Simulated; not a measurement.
**Worked example: self-consistent single point of a (001) slab of MoPbO3 (parent structure as set up here; 10 atoms in the cell) in the unnamed code**

Method of the run: revPBE, default PAW files made with PBE (plane waves; the unnamed code).

Input:

Input for the unnamed code:
```yaml
crystal:
  lattice:
    - [3.98131500, 0.00000000, 0.00000000]
    - [0.00000000, 3.98131500, 0.00000000]
    - [0.00000000, 0.00000000, 22.34410000]
  atoms:
    - { symbol: Mo, position_ang: [1.99065750, 1.99065750, 10.26268982] }
    - { symbol: Mo, position_ang: [1.99065750, 1.99065750, 14.34410781] }
    - { symbol: Pb, position_ang: [0.00000000, 0.00000000, 8.41918985] }
    - { symbol: Pb, position_ang: [0.00000000, 0.00000000, 12.50060784] }
    - { symbol: O, position_ang: [1.99065750, 1.99065750, 7.99999219] }
    - { symbol: O, position_ang: [1.99065750, 0.00000000, 9.96399389] }
    - { symbol: O, position_ang: [0.00000000, 1.99065750, 9.96399389] }
    - { symbol: O, position_ang: [1.99065750, 1.99065750, 12.08141018] }
    - { symbol: O, position_ang: [1.99065750, 0.00000000, 14.04538954] }
    - { symbol: O, position_ang: [0.00000000, 1.99065750, 14.04538954] }
kpoints:
  mp_grid:
    grid: [7, 7, 1]
hamiltonian:
  xc: revpbe
  pseudopotentials:
    kind: paw
scf:
  occupations:
    method: methfessel_paxton
    width: 0.1
output:
  forces: true
  eigenvalues: true
  stress: true
```

Output, abridged:

```
WARN basis.ecutwfc = 420 eV, the default
WARN dft: RAYON_NUM_THREADS=1 ignored (pool sized by the plan → 1); use --threads N
Pseudopotentials: kind: paw
Pseudopotential: Mo, paw, valence charge 14
Pseudopotential: Pb, paw, valence charge 14
Pseudopotential: O, paw, valence charge 6
Crystal: 10 atoms, lattice volume = 354.173 Å³
Basis set: ecut = 420 eV, 6923 PW (Γ), exchange–correlation on 54×54×300 points (8 copies of the dense FFT grid, shifted against one another)
Bands: 56, of which v1, the nominal top of the filled ones, is band 46 counted from 1 (45 counted from 0)
Symmetry: 8 space group operations
Space group: P4mm (ITA 99), of the structure as read, at distance tolerance 7.1e-5 Å
k-points: 10 of 49
PAW frozen core: Mo, regenerated for the run's functional, and the local potential with it
PAW frozen core: Pb, regenerated for the run's functional, and the local potential with it
PAW frozen core: O, regenerated for the run's functional, and the local potential with it
Initial density: superposition of atomic densities (neutral atoms: chi_scale 0, normalization atom), corrected by the library's trained network
Initial wavefunctions: pseudopotential atomic-orbital guess
Eigensolver: davidson
Functional: x = revpbe(κ = 1.245, μ = 0.2195149727645171), c = pbe(β = 0.06672455060314922)
SCF iter   1: F=—  HF=-37165.591094 eV  |F-HF|=—  |Δ(HF+E_count)|=         —  Δρ=1.69e-2  dr2=5.69e0  ethr=1.77e-3  ⟨swp⟩=7.6  Hψ=2532  notcnv=0
all-band conjugate gradients solve this SCF's bands
preconditioner: auto → LDOS
SCF iter   2: F=—  HF=-37166.113658 eV  |F-HF|=—  |Δ(HF+E_count)|=   5.23e-1  S|Δr|=    0.00e0  Δρ=4.13e-2  dr2=2.39e1  ethr=1.77e-3  ⟨swp⟩=2.2  Hψ=1108  notcnv=0  defer=34  recentre
SCF iter   3: F=—  HF=-37165.453616 eV  |F-HF|=—  |Δ(HF+E_count)|=   6.60e-1  S|Δr|=    0.00e0  Δρ=5.10e-3  dr2=2.93e-1  ethr=1.77e-3  ⟨swp⟩=2.0  Hψ=799  notcnv=0  defer=21
SCF iter   4: F=—  HF=-37165.441684 eV  |F-HF|=—  |Δ(HF+E_count)|=   1.19e-2  S|Δr|=    0.00e0  Δρ=1.52e-3  dr2=1.19e-2  ethr=3.19e-4  ⟨swp⟩=1.5  Hψ=597  notcnv=0  defer=25
SCF iter   5: F=—  HF=-37165.441678 eV  |F-HF|=—  |Δ(HF+E_count)|=   6.09e-6  S|Δr|=    0.00e0  Δρ=9.13e-4  dr2=6.88e-3  ethr=1.29e-5  ⟨swp⟩=2.3  Hψ=784  notcnv=0  defer=25
SCF iter   6: F=—  HF=-37165.441897 eV  |F-HF|=—  |Δ(HF+E_count)|=   2.19e-4  S|Δr|=    0.00e0  Δρ=5.46e-4  dr2=4.63e-3  ethr=7.48e-6  ⟨swp⟩=2.0  Hψ=590  notcnv=0  defer=25
SCF iter   7: F=—  HF=-37165.441965 eV  |F-HF|=—  |Δ(HF+E_count)|=   6.81e-5  S|Δr|=    0.00e0  Δρ=1.95e-4  dr2=2.37e-4  ethr=5.03e-6  ⟨swp⟩=1.4  Hψ=542  notcnv=0  defer=25
SCF iter   8: F=—  HF=-37165.441953 eV  |F-HF|=—  |Δ(HF+E_count)|=   1.20e-5  S|Δr|=    0.00e0  Δρ=8.99e-5  dr2=6.98e-5  ethr=2.58e-7  ⟨swp⟩=2.5  Hψ=859  notcnv=0  defer=25
SCF iter   9: F=—  HF=-37165.443021 eV  |F-HF|=—  |Δ(HF+E_count)|=   1.07e-3  S|Δr|=    0.00e0  Δρ=6.45e-5  dr2=4.46e-5  ethr=7.59e-8  ⟨swp⟩=2.0  Hψ=746  notcnv=0  defer=28
SCF iter  10: F=—  HF=-37165.443019 eV  |F-HF|=—  |Δ(HF+E_count)|=   1.96e-6  S|Δr|=    0.00e0  Δρ=1.97e-5  dr2=4.13e-6  ethr=4.85e-8  ⟨swp⟩=1.4  Hψ=540  notcnv=0  defer=29
SCF iter  11: F=—  HF=-37165.443020 eV  |F-HF|=—  |Δ(HF+E_count)|=   8.15e-7  S|Δr|=    0.00e0  Δρ=5.15e-6  dr2=1.61e-7  ethr=4.49e-9  ⟨swp⟩=2.1  Hψ=700  notcnv=0  defer=29
SCF iter  12: F=-37165.443021 eV  HF=-37165.443020 eV  |F-HF|=7.38e-8  |Δ(HF+E_count)|=   3.20e-7  S|Δr|=    0.00e0  Δρ=1.55e-6  dr2=1.03e-8  ethr=1.09e-10  ⟨swp⟩=14.5  Hψ=2726  notcnv=0
SCF 1 converged in 12 iterations: F = -37165.443021 eV  dr2 = 1.03e-8
SCF converged after 12 iterations
Stability not checked (fill_not_monotonic)
Free energy (F): -37165.443021 eV
Harris-Foulkes:  -37165.443020 eV  (|F-HF|=7.38e-8)
Internal energy: -37165.441340 eV  (E = F + TS)
E sigma→0 (E₀):  -37165.442601 eV
Entropy (-TS):   -0.001680 eV (-0.168 meV/atom)
Fermi energy:    2.516869 eV
--- Per-component energies (eV) ---
  E_band       = -1247.425931
  E_kinetic    = 2498.781399
  E_local      = -81215.946572  (includes V_loc(G=0)·N_el)
  E_nonlocal   = 1268.287365
  E_hartree    = 39318.911524
  E_xc         = -1250.821070
  E_vxc        = -1283.416258  (∫ρ·V_xc dr)
  E_paw        = -28190.389599  (= ΣΔE_a)
  E_vpaw       = -1152.980748  (= ΣTr[D̂ρ^β])
  E_aug_tail   = 0.014563  (compensation charges beyond the density's cutoff)
  E_ewald      = 30405.834392
  E_core_change = -0.113342  (= ΣΔE_core)
  E_smearing   = -0.001680  (= −TS)
  E_closure    = 0.000000  (closes the sum)
  Σ components = -37165.443021   (vs F -37165.443021, Δ=0.00e0)
--- Forces (eV/Å), atoms counted from 1 ---
  atom   1  Mo    -0.00000000     0.00000000    -5.19808594
  atom   2  Mo    -0.00000000     0.00000000    -3.23875941
  atom   3  Pb    -0.00000000     0.00000000    -2.30822036
  atom   4  Pb     0.00000000     0.00000000     0.08140614
  atom   5  O      0.00000000    -0.00000000     2.53257592
  atom   6  O      0.00000000     0.00000000     1.60791480
  atom   7  O      0.00000000     0.00000000     1.60791480
  atom   8  O      0.00000000     0.00000000     1.55704243
  atom   9  O      0.00000000     0.00000000     1.67910472
  atom  10  O      0.00000000    -0.00000000     1.67910472
  max |Σ_I F_I| component: 2.18e-6 eV/Å
--- Stress (GPa, compression-positive) ---
        1.464459      -0.000000       0.000000
       -0.000000       1.464459      -0.000000
        0.000000      -0.000000       0.020812
  P = ⅓ Tr σ = 0.9832 GPa (9.832 kbar)
  The stress holds the Pulay correction. Without it, at fixed plane waves, as pw.x and ABINIT print it: P = 0.7981 GPa
--- Band table (eV; the first three rows and the last of 10) ---
  k-point 0: bands = ["-60.5145", "-59.5506", "-34.8787", "-34.5161", "-34.5161", "-33.7716", "-33.7716", "-33.5064", "-17.9778", "-17.6705", "-17.2691", "-17.2605", "-17.1007", "-15.5359", "-15.5359", "-15.5056", "-15.4607", "-15.3658", "-14.5503", [...]
  k-point 1: bands = ["-60.5143", "-59.5503", "-34.8781", "-34.5291", "-34.5156", "-33.7861", "-33.7710", "-33.5057", "-17.9004", "-17.5944", "-17.2641", "-17.2014", "-17.0551", "-15.5356", "-15.5292", "-15.5132", "-15.4600", "-15.3410", "-14.5226", [...]
  k-point 2: bands = ["-60.5138", "-59.5499", "-34.8768", "-34.5580", "-34.5144", "-33.8183", "-33.7698", "-33.5040", "-17.7470", "-17.4862", "-17.2523", "-17.0255", "-16.8861", "-15.5351", "-15.5299", "-15.5252", "-15.4331", "-15.2973", "-14.4568", [...]
  k-point 9: bands = ["-60.5125", "-59.5484", "-34.8728", "-34.5780", "-34.5780", "-33.8407", "-33.8406", "-33.4992", "-17.4974", "-16.9151", "-16.8960", "-16.7091", "-16.6802", "-15.4967", "-15.4824", "-15.3866", "-15.2208", "-15.2026", "-14.6048", [...]
```

The run converged in 12 iterations.

The starting cell was generated: these elements placed on a structure prototype, without a prior relaxation; it need not be a known phase or ordering of this composition. The slab is cut from that crystal, and its faces are unrelaxed. Its lattice was rescaled in the plane by a random factor within 2.5 % of one. Spin-orbit coupling is off. Spin polarisation is off. The two faces of this cut differ, and no dipole correction was used. Forces in this geometry exceed 1 eV/Å.
